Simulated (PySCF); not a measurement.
The numbers are results of r2SCAN-D4/def2-TZVP (PySCF 2.14.0), not measurements. All species are isolated molecules in the gas phase. One relaxed conformer stands for a flexible species; it need not be the lowest. Excitations are Tamm–Dancoff values on a coarser integration grid. The basis has no diffuse functions, so Rydberg states are missing or too high.

Reference species (SMILES): `O=C=CO` (neutral, multiplicity 1).

The HOMO is -5.68 eV and the S1–T1 gap (TDA) is 0.59 eV.

Changed species: `O=C1CO1`.

Q: What does the change do to the HOMO and S1–T1 gap (TDA)?

A: the HOMO falls by 1.39 eV, to -7.07 eV; the S1–T1 gap (TDA) rises by 0.07 eV, to 0.66 eV.
